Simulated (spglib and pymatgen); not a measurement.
ZnH₂(SO₄)₂ structure problem

The cell below is in an arbitrary setting: basis, origin, orientation and order of atoms are not standard.

```xyz
26
Lattice="-3.7917 -8.3772 7.3997 4.9761 8.3772 0.0000 0.0000 8.3772 0.0000" Properties=species:S:1:pos:R:3 pbc="T T T"
H      1.6128     3.3415     1.1621
H     -2.0349    -0.8471     7.1831
H     -0.1390     3.6861     3.4833
H     -0.2831    -0.5025     4.8620
O     -0.1639     6.4423     2.7869
O     -2.0598    -3.6033     6.4867
O      0.8139     2.2185     0.2594
O      3.9765    12.9214     0.0405
O      1.6377     8.9625     1.8585
O     -1.0819     0.6205     3.9593
O      0.1176     7.0019     5.1790
O      2.0135     4.2143     1.4792
O      2.5557     6.4071     0.6861
O      4.3692     8.7328     0.9051
O     -2.4356     0.0257     6.8660
O     -0.2582     2.2537     5.5583
O      2.4733    10.8606     4.6049
O     -0.5397     2.8133     3.1662
O      0.6598     4.8091     4.3859
O      2.0807     6.6720     3.7403
S     -1.1262     2.0353     4.3924
S      2.5999     4.9923     0.2530
S      0.7041     6.2239     3.9528
S      0.7696     9.1809     0.6925
Zn     1.3291     3.5138     6.0225
Zn     3.2249     7.7024     2.3227
```

Problem. Find the space group, the conventional cell and the occupied Wyckoff positions.

Solution. Monoclinic, point group 2/m, Pearson symbol mP26; the primitive cell holds 26 atoms. Sites, in one of the equivalent choices of origin:

Space group P2₁/c (No. 14); a = 4.9761 Å, b = 8.3772 Å, c = 8.3146 Å, α = 90.00°, β = 117.13°, γ = 90.00°

```json
[
 {"atom": "Zn", "site": "2a", "symmetry": "-1", "x": "0.0000", "y": "0.0000", "z": "0.0000"},
 {"atom": "H", "site": "4e", "symmetry": "1", "x": "0.4435", "y": "0.4794", "z": "0.1568"},
 {"atom": "S", "site": "4e", "symmetry": "1", "x": "0.6613", "y": "0.1765", "z": "0.2203"},
 {"atom": "O", "site": "4e", "symmetry": "1", "x": "0.0840", "y": "0.6230", "z": "0.3084"},
 {"atom": "O", "site": "4e", "symmetry": "1", "x": "0.6970", "y": "0.3454", "z": "0.2788"},
 {"atom": "O", "site": "4e", "symmetry": "1", "x": "0.3668", "y": "0.1504", "z": "0.0627"},
 {"atom": "O", "site": "4e", "symmetry": "1", "x": "0.3303", "y": "0.5836", "z": "0.1140"}
]
```

The structure is the DFT-relaxed one (GGA, GGA+U or r2SCAN) of Materials Project entry mp-24502. By spglib and pymatgen, symprec 0.01 Å.
